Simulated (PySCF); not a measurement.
Gas-phase reaction: C2Cl4 + Cl2 → 2 CCl3

Energies from PySCF, thermal terms from the rigid-rotor harmonic-oscillator model, ideal gas at 1 bar. The comparison is the NASA 1993 polynomial table, which mixes measured and estimated data. † marks an energy on the PBE0/def2-TZVP geometry and frequencies; other levels use their own. MP2 and CCSD(T) freeze the core. 6-31G* has spherical d functions here. Open shells (unrestricted): CCl3 (multiplicity 2); the rest are closed-shell singlets. B3LYP is the form with VWN-RPA correlation. MP2 isn't extrapolated to the basis-set limit; its ΔH°(298 K) is 160.1 kJ in def2-SVP and 177.5 kJ in def2-TZVPP. CCSD(T) isn't extrapolated to the basis-set limit; its ΔH°(298 K) is 149.2 kJ in def2-SVP and 158.9 kJ in def2-TZVPP. The harmonic model lacks anharmonicity and excited electronic states, which grow with temperature; levels with a mode under 35 cm⁻¹ are left out. Soft modes under 120 cm⁻¹ make the harmonic entropy rough for C2Cl4. The table's entry may be an old estimate for C2Cl4, CCl3 (not checked at source).

log10 K (1 bar standard state):

| T (K) | table | B3LYP/6-31G* | CCSD(T)/def2-SVP† | HF/def2-TZVP† | MP2/def2-TZVPP† | PBE/def2-SVP |
|---|---|---|---|---|---|---|
| 600 | -13.4 | -9.3 | -10.9 | -2.7 | -13.4 | -9.6 |
| 1000 | -7.4 | -4.8 | -5.7 | -0.8 | -7.2 | -5.0 |
| 1200 | -5.9 | -3.7 | -4.4 | -0.3 | -5.6 | -3.9 |
| 1600 | -4.1 | -2.3 | -2.8 | 0.3 | -3.7 | -2.4 |
| 2000 | -3.0 | -1.4 | -1.8 | 0.6 | -2.6 | -1.6 |
Ten kJ in ΔG° is worth 0.87 decades in K at 600 K and 0.26 at 2000 K.
